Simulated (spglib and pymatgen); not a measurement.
```yaml
crystal:
  lattice:
    - [5.40564, 0.00000, 0.00000]
    - [0.00000, 7.55037, 0.00000]
    - [-0.34497, 0.00000, 8.21530]
  atoms:
    - { symbol: Nd, position: [0.96690, 0.75000, 0.56570] }
    - { symbol: Nd, position: [0.03310, 0.25000, 0.43430] }
    - { symbol: Ta, position: [0.47380, 0.49270, 0.69920] }
    - { symbol: Ta, position: [0.52620, 0.50730, 0.30080] }
    - { symbol: Ta, position: [0.52620, 0.99270, 0.30080] }
    - { symbol: Ta, position: [0.47380, 0.00730, 0.69920] }
    - { symbol: Ta, position: [0.00000, 0.50000, 0.00000] }
    - { symbol: Ta, position: [0.00000, 0.00000, 0.00000] }
    - { symbol: O, position: [0.55920, 0.75000, 0.68780] }
    - { symbol: O, position: [0.44080, 0.25000, 0.31220] }
    - { symbol: O, position: [0.91240, 0.75000, 0.01650] }
    - { symbol: O, position: [0.08760, 0.25000, 0.98350] }
    - { symbol: O, position: [0.35140, 0.25000, 0.66040] }
    - { symbol: O, position: [0.64860, 0.75000, 0.33960] }
    - { symbol: O, position: [0.73430, 0.03770, 0.53320] }
    - { symbol: O, position: [0.26570, 0.96230, 0.46680] }
    - { symbol: O, position: [0.26570, 0.53770, 0.46680] }
    - { symbol: O, position: [0.73430, 0.46230, 0.53320] }
    - { symbol: O, position: [0.15350, 0.55650, 0.78660] }
    - { symbol: O, position: [0.84650, 0.44350, 0.21340] }
    - { symbol: O, position: [0.84650, 0.05650, 0.21340] }
    - { symbol: O, position: [0.15350, 0.94350, 0.78660] }
    - { symbol: O, position: [0.68160, 0.04970, 0.87890] }
    - { symbol: O, position: [0.31840, 0.95030, 0.12110] }
    - { symbol: O, position: [0.31840, 0.54970, 0.12110] }
    - { symbol: O, position: [0.68160, 0.45030, 0.87890] }
```

What is the symmetry of this crystal? Give space group, standard cell and sites.

Monoclinic, point group 2/m, Pearson symbol mP26; the primitive cell holds 26 atoms. Sites, in one of the equivalent choices of origin:

Space group P2₁/m (No. 11); a = 5.4056 Å, b = 7.5504 Å, c = 8.2225 Å, α = γ = 90.00°, β = 92.40°

| atom | site | symmetry | x | y | z |
|---|---|---|---|---|---|
| Nd | 2e | m | 0.0331 | 0.2500 | 0.4343 |
| Ta | 4f | 1 | 0.4738 | 0.0073 | 0.6992 |
| Ta | 2a | -1 | 0.0000 | 0.0000 | 0.0000 |
| O | 2e | m | 0.4408 | 0.2500 | 0.3122 |
| O | 2e | m | 0.0876 | 0.2500 | 0.9835 |
| O | 2e | m | 0.3514 | 0.2500 | 0.6604 |
| O | 4f | 1 | 0.2657 | 0.5377 | 0.4668 |
| O | 4f | 1 | 0.8465 | 0.0565 | 0.2134 |
| O | 4f | 1 | 0.3184 | 0.5497 | 0.1211 |

Structure: Materials Project mp-28653, relaxed with DFT. Worked out with spglib and pymatgen to 0.01 Å.
